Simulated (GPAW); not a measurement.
# S/Ir(100): work function by functional and basis, part 2 of 2

Wanted: work functions and dipole of S/Ir(100), with the cost of each level.

GPAW 26.7.0; GPAW, PAW setups; slab in vacuum, relaxation (the session's first sound run).

So far, upper work function (eV): step 2 (relaxation, PBE, GPAW) 4.32; step 3 (plane waves, PBE) 4.32; step 4 (self-consistent run: xc = "vdW-DF2", GPAW, PAW setups, GPAW) 4.72; step 5 (self-consistent run: xc = "LDA") 4.59; step 6 (OptPBE vdW: xc = "optPBE-vdW", GPAW, PAW setups, GPAW) 4.57.

### 7. Self-consistent run: xc = "revPBE"

The same geometry under revPBE, to see how far the functional moves the levels against the vacuum.

File run.py:

```python
import json
import numpy as np
from ase import Atoms
from gpaw import GPAW, PW

slab = Atoms(
    ['Ir', 'Ir', 'Ir', 'Ir', 'S'],
    positions=[
        [1.35765, 1.35765, 9.00000],
        [0.00000, 0.00000, 10.92000],
        [1.35765, 1.35765, 12.86040],
        [-0.00000, 0.00000, 14.86381],
        [1.35765, 1.35765, 16.41134]],
    cell=[[2.71529, 0.0, 0.0], [0.0, 2.71529, 0.0], [0.0, 0.0, 25.48786]],
    pbc=[True, True, False])

slab.calc = GPAW(mode=PW(400), xc='revPBE', kpts={'size': (12, 12, 1), 'gamma': True},
                 occupations={'name': 'fermi-dirac', 'width': 0.1}, nbands='160%',
                 convergence={'density': 1e-05}, maxiter=200,
                 poissonsolver={'dipolelayer': 'xy'},
                 symmetry={'tolerance': 1e-3}, txt='slab.txt')
result = {}
energy = slab.get_potential_energy()
fermi = slab.calc.get_fermi_level()
v = slab.calc.get_electrostatic_potential().mean((0, 1)) - fermi
n = slab.calc.get_pseudo_density().mean((0, 1))
L = slab.cell[2, 2]
z = np.arange(len(v)) * L / len(v)
low, high = slab.positions[:, 2].min(), slab.positions[:, 2].max()
below, above = np.interp([low - 6.8, high + 6.8], z, v)
slopes = [np.interp(x, z, np.gradient(v, z)) for x in (low - 6.8, high + 6.8)]
eps = np.array([[slab.calc.get_eigenvalues(k, s) for k in range(len(slab.calc.get_ibz_k_points()))]
                for s in range(slab.calc.get_number_of_spins())]) - fermi
top, bottom = eps[eps < 0].max(), eps[eps > 0].min()
dipole = slab.get_dipole_moment()[2]
print(f'energy {energy:.4f} eV, Fermi level {fermi:.4f} eV, dipole {dipole:.5f} e A')
print(f'potential 6.8 A off the faces, from the Fermi level: lower {below:.4f} eV, upper {above:.4f} eV')
print(f'slope of the potential there: lower {slopes[0]:.5f}, upper {slopes[1]:.5f} eV/A')
print(f'nearest levels on the mesh: {top:.4f} and {bottom:.4f} eV')
print('magnetic moment', round(slab.get_magnetic_moment(), 3))
result.update(energy=energy, fermi=fermi, dipole=dipole, below=below, above=above, slopes=slopes, edges=[top, bottom],
              z=z.tolist(), v=v.tolist(), n=n.tolist(), positions=slab.positions.tolist(),
              forces=slab.get_forces(apply_constraint=False).tolist(), moments=slab.get_magnetic_moments().tolist())
json.dump(result, open('result.json', 'w'))
```

Launch:

```
$ OMP_NUM_THREADS=1 OPENBLAS_NUM_THREADS=1 python run.py
```

The log of the run:

```text
energy -36.8963 eV, Fermi level 2.3202 eV, dipole 0.04961 e A
potential 6.8 A off the faces, from the Fermi level: lower 5.4271 eV, upper 4.2102 eV
slope of the potential there: lower -0.00008, upper 0.00003 eV/A
nearest levels on the mesh: -0.0100 and 0.0107 eV
magnetic moment 0.0
```

The job ended after 2.3 min (1 thread of Arm Neoverse V2, shared host; peak memory 0.27 GiB).

Numbers from this step:

```yaml
dipole_along_the_normal: 0.04961 e·Å
levels_nearest_the_fermi_level_on_the_mesh: -0.01004, 0.01073 eV from the Fermi level
upper_work_function: 4.210 eV
lower_work_function: 5.427 eV
```

The electrostatic potential energy of an electron (without an applied field's), less the Fermi level, planar mean by z:

z (Å), electrostatic potential energy of an electron (without an applied field's), less the Fermi level, planar mean (eV) and a bar from the least value:
```
      0.0        4.8 #############################
      0.5        5.4 ##############################
      1.0        5.4 ##############################
      1.5        5.4 ##############################
      2.0        5.4 ##############################
      2.5        5.4 ##############################
      3.0        5.4 ##############################
      3.5        5.4 ##############################
      4.0        5.4 ##############################
      4.5        5.4 ##############################
      5.0        5.4 ##############################
      5.5        5.4 ##############################
      6.0        5.4 ##############################
      6.5        5.3 ##############################
      7.0        5.1 ##############################
      7.5        4.2 #############################
      8.0        0.6 #########################
      8.5      -11.9 #############
      9.0      -25.9 
      9.5      -12.9 #############
     10.0       -4.5 #####################
     10.5      -16.2 #########
     11.0      -26.1 
     11.5      -10.8 ###############
     12.0       -5.0 ####################
     12.5      -18.4 #######
     13.0      -25.0 #
     13.5       -8.9 ################
     14.0       -4.7 ####################
     14.5      -18.7 #######
     15.0      -26.1 
     15.5      -11.4 ##############
     16.0      -13.4 ############
     16.5      -23.4 ###
     17.0       -4.9 ####################
     17.5        2.2 ###########################
     18.0        3.8 ############################
     18.5        4.1 #############################
     19.0        4.2 #############################
     19.5        4.2 #############################
     20.0        4.2 #############################
     20.5        4.2 #############################
     21.0        4.2 #############################
     21.5        4.2 #############################
     22.0        4.2 #############################
     22.5        4.2 #############################
     23.0        4.2 #############################
     23.5        4.2 #############################
     24.0        4.2 #############################
     24.5        4.2 #############################
     25.0        4.2 #############################
```

The upper face's work function is 4.210 eV, against 4.318 eV in the first plane-wave PBE run at this geometry.

### 8. Self-consistent run: xc = "RPBE"

The same geometry under RPBE, to see how far the functional moves the levels against the vacuum.

run.py: that of step 7 with these lines changed.

```diff
@@ -16,3 +16,3 @@
 
-slab.calc = GPAW(mode=PW(400), xc='revPBE', kpts={'size': (12, 12, 1), 'gamma': True},
+slab.calc = GPAW(mode=PW(400), xc='RPBE', kpts={'size': (12, 12, 1), 'gamma': True},
                  occupations={'name': 'fermi-dirac', 'width': 0.1}, nbands='160%',
```

The log of the run:

```text
energy -36.3916 eV, Fermi level 2.3350 eV, dipole 0.04885 e A
potential 6.8 A off the faces, from the Fermi level: lower 5.4082 eV, upper 4.2101 eV
slope of the potential there: lower -0.00008, upper 0.00003 eV/A
nearest levels on the mesh: -0.0098 and 0.0105 eV
magnetic moment 0.0
```

Wall time 2.3 min (1 thread); peak memory 0.27 GiB.

This step gave:

```yaml
dipole_along_the_normal: 0.04885 e·Å
levels_nearest_the_fermi_level_on_the_mesh: -0.009799, 0.01052 eV from the Fermi level
lower_work_function: 5.408 eV
```

The electrostatic potential energy of an electron (without an applied field's), less the Fermi level, planar mean oscillates, so the rows of the table below give means over windows of 1.91 Å about each position, cut where the curve ends. Its maxima inside the range that stand out by 2 % of the span (Å: eV): 10.0: -4.44, 11.9: -4.49, 13.8: -3.96, 15.7: -9.02. Its minima: 9.0: -26.0, 10.9: -26.8, 12.9: -26.7, 14.9: -27.4, 16.4: -24.6.

Electrostatic potential energy of an electron (without an applied field's), less the Fermi level, planar mean against z; means over each step:

z (Å), electrostatic potential energy of an electron (without an applied field's), less the Fermi level, planar mean (eV) and a bar from the least value:
```
     0.95        5.3 ##############################
     2.86        5.4 ##############################
     4.77        5.4 ##############################
     6.68        5.1 #############################
     8.59      -11.9 ####
    10.50      -14.8 
    12.41      -14.7 
    14.32      -14.6 
    16.23      -13.8 ##
    18.14        3.3 ###########################
    20.05        4.2 ############################
    21.96        4.2 ############################
    23.87        4.2 ############################
```

The upper face's work function is 4.210 eV, against 4.318 eV in the first plane-wave PBE run at this geometry.

### 9. Real-space grid: mode = "fd"

A real-space grid is a second complete basis, so it checks the plane-wave result.

run.py: that of step 8 with these lines changed.

```diff
@@ -3,3 +3,3 @@
 from ase import Atoms
-from gpaw import GPAW, PW
+from gpaw import GPAW
 
@@ -16,3 +16,3 @@
 
-slab.calc = GPAW(mode=PW(400), xc='RPBE', kpts={'size': (12, 12, 1), 'gamma': True},
+slab.calc = GPAW(mode='fd', h=0.18, xc='PBE', kpts={'size': (12, 12, 1), 'gamma': True},
                  occupations={'name': 'fermi-dirac', 'width': 0.1}, nbands='160%',
```

The log of the run:

```text
energy -39.3954 eV, Fermi level -4.9378 eV, dipole 0.05073 e A
potential 6.8 A off the faces, from the Fermi level: lower 5.5603 eV, upper 4.3153 eV
slope of the potential there: lower -0.00000, upper -0.00000 eV/A
nearest levels on the mesh: -0.0085 and 0.0115 eV
magnetic moment 0.0
```

Wall time 15 min (1 thread); peak memory 1.4 GiB.

Numbers from this step:

```yaml
dipole_along_the_normal: 0.05073 e·Å
levels_nearest_the_fermi_level_on_the_mesh: -0.008467, 0.01154 eV from the Fermi level
upper_work_function: 4.315 eV
lower_work_function: 5.560 eV
```

The upper face's work function is 4.315 eV, against 4.318 eV in the first plane-wave PBE run at this geometry.

### 10. Atomic orbitals: mode = "lcao"

Atom-centred orbitals end a few angstrom from the surface, which tests how much the density's tail matters.

run.py: that of step 9 with these lines changed.

```diff
@@ -16,4 +16,4 @@
 
-slab.calc = GPAW(mode='fd', h=0.18, xc='PBE', kpts={'size': (12, 12, 1), 'gamma': True},
-                 occupations={'name': 'fermi-dirac', 'width': 0.1}, nbands='160%',
+slab.calc = GPAW(mode='lcao', basis='dzp', h=0.18, xc='PBE', kpts={'size': (12, 12, 1), 'gamma': True},
+                 occupations={'name': 'fermi-dirac', 'width': 0.1}, nbands='120%',
                  convergence={'density': 1e-05}, maxiter=200,
```

The log of the run:

```text
energy -37.6491 eV, Fermi level -4.9594 eV, dipole 0.05159 e A
potential 6.8 A off the faces, from the Fermi level: lower 5.5924 eV, upper 4.3263 eV
slope of the potential there: lower -0.00000, upper -0.00000 eV/A
nearest levels on the mesh: -0.0012 and 0.0261 eV
magnetic moment 0.0
```

The job ended after 16 min (1 thread; peak memory 0.42 GiB).

Numbers from this step:

| Property | Result |
| --- | --- |
| dipole along the normal | 0.05159 e·Å |
| levels nearest the Fermi level on the mesh | -0.001222, 0.02606 eV from the Fermi level |
| upper work function | 4.326 eV |
| lower work function | 5.592 eV |

The upper face's work function is 4.326 eV, against 4.318 eV in the first plane-wave PBE run at this geometry.

### 11. The ladder

Times are for 1 thread of Arm Neoverse V2, shared host. The series side by side:

```csv
no.,run,upper work function (eV),lower work function (eV),time,memory (GiB)
1,pw,4.318,5.560,2.3 min,0.27
2,vdW DF2,4.719,5.833,2.5 min,0.39
3,LDA,4.586,5.906,2.3 min,0.27
4,optPBE vdW,4.571,5.721,2.4 min,0.39
5,revPBE,4.210,5.427,2.3 min,0.27
6,RPBE,4.210,5.408,2.3 min,0.27
7,fd,4.315,5.560,15 min,1.4
8,lcao,4.326,5.592,16 min,0.42
```

### 12. Side by side

Results and costs are gathered.

This step: comparison of work functions, dipole and cost (GPAW 26.7.0).

Ladder, by row:

```csv
step,code,"work function, upper (eV)","work function, lower (eV)",dipole (e Å),wall time (s),peak memory (GiB),threads
pw,GPAW,4.318,5.56,0.05066,136.9,0.27,1
vdW-DF2,GPAW,4.719,5.833,0.04539,149.2,0.39,1
LDA,GPAW,4.586,5.906,0.05381,137.5,0.27,1
optPBE-vdW,GPAW,4.571,5.721,0.04687,141.3,0.39,1
revPBE,GPAW,4.21,5.427,0.04961,138.9,0.27,1
RPBE,GPAW,4.21,5.408,0.04885,140.3,0.27,1
fd,GPAW,4.315,5.56,0.05073,872.3,1.38,1
lcao,GPAW,4.326,5.592,0.05159,958.8,0.42,1
```

### 13. A changed run

One more run, with changed settings.

This step: GPAW, PAW setups; slab in vacuum (GPAW 26.7.0).

run.py: that of step 10 with these lines changed.

```diff
@@ -3,3 +3,3 @@
 from ase import Atoms
-from gpaw import GPAW
+from gpaw import GPAW, PW
 
@@ -14,7 +14,7 @@
     cell=[[2.71529, 0.0, 0.0], [0.0, 2.71529, 0.0], [0.0, 0.0, 25.48786]],
-    pbc=[True, True, False])
+    pbc=[True, True, True])
 
-slab.calc = GPAW(mode='lcao', basis='dzp', h=0.18, xc='PBE', kpts={'size': (12, 12, 1), 'gamma': True},
-                 occupations={'name': 'fermi-dirac', 'width': 0.1}, nbands='120%',
-                 convergence={'density': 1e-05}, maxiter=200,
+slab.calc = GPAW(mode=PW(400), xc='PBE', kpts={'size': (12, 12, 1), 'gamma': True},
+                 occupations={'name': 'fermi-dirac', 'width': 0.1}, nbands='160%',
+                 convergence={'density': 1e-05}, maxiter=75,
                  poissonsolver={'dipolelayer': 'xy'},
```

The log of the run:

```text
AssertionError
```

Wall time 0.78 s (1 thread); peak memory 0.14 GiB.

The run ended with an error.

The fault put into the input: a dipole layer in a cell that repeats along the normal (pbc_z = true).

### 14. Results

- work function, upper and lower face: 4.318 and 5.560 eV
- dipole along the normal: 0.0507 e Å

**Reading.** With plane waves and PBE the work function is 4.32 eV on the upper face and 5.56 eV on the lower. The two faces differ by 1.2 eV, the step that the slab's dipole makes (e p/(ε0 A) gives 1.2 eV), so the dipole layer is needed. Over the sound runs of the table the upper face's work function spans 4.210 (RPBE) to 4.719 eV (vdW-DF2). The cell of 7.37 Å² holds one S, started on one chosen site; other sites and coverages weren't tried. The in-plane lattice was kept as typed, which isn't the functional's own and leaves some strain; spin-orbit coupling and temperature are left out.

[Logs are printed without paths, hosts, clocks, repeated set-up lines and the standing remarks that a program may print on its own settings, such as how far it seeks lower states.]

[Hosts, paths, dates, database ids (printed as entryN), source tags and the programs' standing remarks are cut or masked in the printed files.]
